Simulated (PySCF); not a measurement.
Gas-phase reaction: 3 In(CH₃)₃ = 3 InH + CH₄ + 4 C₂H₅

Method: PySCF energies plus ideal-gas RRHO corrections (1 bar). † marks an energy on the PBE0/def2-TZVP geometry and frequencies; other levels use their own. MP2 freezes the core. Open shells (unrestricted): C₂H₅ (multiplicity 2); the rest are closed-shell singlets. In: scalar-relativistic def2 core potential, no spin-orbit coupling. InH: computed as isolated molecules; such fragments, hydroxides, amides, oligomers or adducts are transient or little studied in the gas. MP2 isn't extrapolated to the basis-set limit.

| level | ΔH°(298 K), kJ |
|---|---|
| BLYP/def2-TZVP† | [?] |
| M06-2X/def2-TZVP† | 795 |
| MP2/def2-SVP† | 780 |
| PBE/def2-SVP | [?] |
| PBE/def2-TZVP† | 723 |
| PBE0/def2-SVP† | 682 |
| PBE0/def2-TZVP | 726 |
| r2SCAN/def2-TZVP† | [?] |
| LDA/def2-TZVP† | [?] |
| ωB97M-V/def2-TZVP† | 795 |

Some entries are withheld; supply them.


- BLYP/def2-TZVP†, ΔH°(298 K), kJ: 590
- PBE/def2-SVP, ΔH°(298 K), kJ: 679
- r2SCAN/def2-TZVP†, ΔH°(298 K), kJ: 718
- LDA/def2-TZVP†, ΔH°(298 K), kJ: 945
